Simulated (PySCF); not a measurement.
Gas-phase reaction: SnF₂ + SnH₂ + 4 F ⇌ 2 SnHF₃

Energies from PySCF, thermal terms from the rigid-rotor harmonic-oscillator model, ideal gas at 1 bar. † marks an energy on the PBE0/def2-TZVP geometry and frequencies. CCSD(T) freezes the core. Open shells (unrestricted): F (multiplicity 2, electronic degeneracy 6); the rest are closed-shell singlets. Spin-orbit splitting is ignored; it lowers the true energy and changes the entropy of F. B3LYP is the form with VWN-RPA correlation. Sn: scalar-relativistic def2 core potential, no spin-orbit coupling. SnH₂, SnHF₃: computed as isolated molecules; such fragments, hydroxides, amides, oligomers or adducts are transient or little studied in the gas. CCSD(T) isn't extrapolated to the basis-set limit; its ΔH°(298 K) is -1459.9 kJ in def2-SVP and -1560.3 kJ in def2-TZVPP. The harmonic model lacks anharmonicity and excited electronic states, which grow with temperature; levels with a mode under 35 cm⁻¹ are left out.

| level | ΔE electronic, kJ | ΔH°(298 K), kJ | ΔS°(298 K), J/K | ΔG°(1200 K), kJ |
|---|---|---|---|---|
| B3LYP/def2-TZVP† | -1547 | -1528 | -529 | -894 |
| CCSD(T)/def2-SVP† | -1479 | -1460 | -529 | -826 |
| CCSD(T)/def2-TZVPP† | -1580 | -1560 | -529 | -927 |
| HF/def2-TZVP† | -1095 | -1076 | -529 | -442 |
| PBE/def2-TZVP† | -1652 | -1632 | -529 | -999 |
| PBE0/def2-QZVP† | -1588 | -1569 | -529 | -935 |
| PBE0/def2-SVP† | -1510 | -1490 | -529 | -857 |
| r2SCAN/def2-TZVP† | -1629 | -1610 | -529 | -976 |
| ωB97X-V/def2-TZVP† | -1632 | -1613 | -529 | -979 |
ΔH° is lowest at PBE/def2-TZVP† and highest at HF/def2-TZVP†. No reference value is set beside these.
